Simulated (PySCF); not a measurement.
Isomers of C2H5B. Gas-phase values, no solvent. One relaxed conformer stands for each flexible species; it need not be the lowest. Strings in code marks are SMILES.

Computed with PBE-D3(BJ)/def2-TZVP // B3LYP-D3(BJ)/def2-TZVP (PySCF). All candidates: neutral, multiplicity 1. 

```yaml
HOMO: -6.14 eV
LUMO: -2.31 eV
dipole_moment: 0.32 D
```

Which member has these values?
A. `B1CC1`
B. `[H]/B=C/C`
C. `C=BC`

A, `B1CC1`. The others give `C=BC`: -5.08 eV, -1.68 eV, 1.67 D; `[H]/B=C/C`: -5.20 eV, -2.37 eV, 0.11 D
